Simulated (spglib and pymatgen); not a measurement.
```cif
data_Cr10Rb2Te16
_chemical_formula_sum 'Rb2 Cr10 Te16'
_space_group_name_H-M_alt 'C2/m'
_space_group_IT_number 12
_space_group_name_Hall '-C 2y'
_cell_length_a 20.61510
_cell_length_b 4.01806
_cell_length_c 9.74320
_cell_angle_alpha 90.000
_cell_angle_beta 104.707
_cell_angle_gamma 90.000
loop_
_atom_site_label
_atom_site_type_symbol
_atom_site_symmetry_multiplicity
_atom_site_Wyckoff_symbol
_atom_site_fract_x
_atom_site_fract_y
_atom_site_fract_z
_atom_site_occupancy
Rb1 Rb 2 d 0.00000 0.50000 0.50000 1
Cr1 Cr 2 a 0.00000 0.00000 0.00000 1
Cr2 Cr 4 i 0.34067 0.00000 0.01780 1
Cr3 Cr 4 i 0.29603 0.00000 0.66883 1
Te1 Te 4 i 0.07408 0.50000 0.15573 1
Te2 Te 4 i 0.08715 0.00000 0.82846 1
Te3 Te 4 i 0.17138 0.00000 0.49124 1
Te4 Te 4 i 0.23874 0.00000 0.15686 1
```

How many optical modes are there at Γ, of which symmetry, and which show in IR and Raman spectra?

Point group 2/m, 14 atoms in the primitive cell, 42 modes. Γ = 12Ag + 6Bg + 8Au + 16Bu. Acoustic: Au + 2Bu. IR active: 7Au + 14Bu. Raman active: 12Ag + 6Bg. Silent: none. (Labels as in phonopy's character tables, standard setting.)

Can this crystal be polar, piezoelectric or chiral, and how many independent tensor components has it?


```
Item                                                                                                        Result
------------------------  ----------------------------------------------------------------------------------------
Point group                                                                                                    2/m
Centre of inversion                                                                                            yes
Chiral (Sohncke) group                                                                                          no
Spontaneous polarisation                                                                                 forbidden
Dielectric tensor                                                       4 independent; non-zero ε11, ε22, ε33, ε13
Piezoelectric tensor                                                                                      all zero
Elastic tensor            13 independent; non-zero C11, C12, C13, C15, C22, C23, C25, C33, C35, C44, C46, C55, C66
```

(Cartesian frame: b along y, a along x; Voigt indices.)

Coordinates from mp-975531 of the Materials Project (computed, not measured). By spglib and pymatgen, symprec 0.01 Å.
